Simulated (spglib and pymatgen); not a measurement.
A powder of Ta₂GaNi₃ is hexagonal.

Simulated powder pattern, Cu Kα, λ = 1.54184 Å (kinematic, ideal powder, no thermal factors, no anomalous dispersion; the 18 strongest lines at most, above 1 %, up to 2θ = 90°):

```tsv
2θ (°)	I/Imax (%)
20.90	13
22.88	10
23.86	8.1
31.18	11
36.61	69
40.78	88
42.53	14
43.61	100
44.17	47
46.74	7.0
63.74	12
65.92	13
68.74	36
70.77	24
75.81	26
77.83	22
87.26	12
88.35	6.3
```

**Question.** What lattice and cell parameters give these lines?

**Answer.** Centring P, a = b = 4.909 Å, c = 7.773 Å, α = β = 90.00°, γ = 120.00°. Lines: 20.90° (1 0 -1 0), 22.88° (0002), 23.86° (1 0 -1 1), 31.18° (1 0 -1 2), 36.61° (1 1 -2 0), 40.78° (1 0 -1 3), 42.53° (2 0 -2 0), 43.61° (1 1 -2 2), 44.17° (2 0 -2 1), 46.74° (0004), 63.74° (1 0 -1 5), 65.92° (3 0 -3 0), 68.74° (2 1 -3 3), 70.77° (3 0 -3 2), 75.81° (2 0 -2 5), 77.83° (2 2 -4 0), 87.26° (2 1 -3 5), 88.35° (2 0 -2 6). The structure behind the pattern has space group P6₃/mmc (No. 194); the lines alone need not fix it.

Structure: Materials Project mp-1218018, relaxed with DFT. By spglib and pymatgen, symprec 0.01 Å.
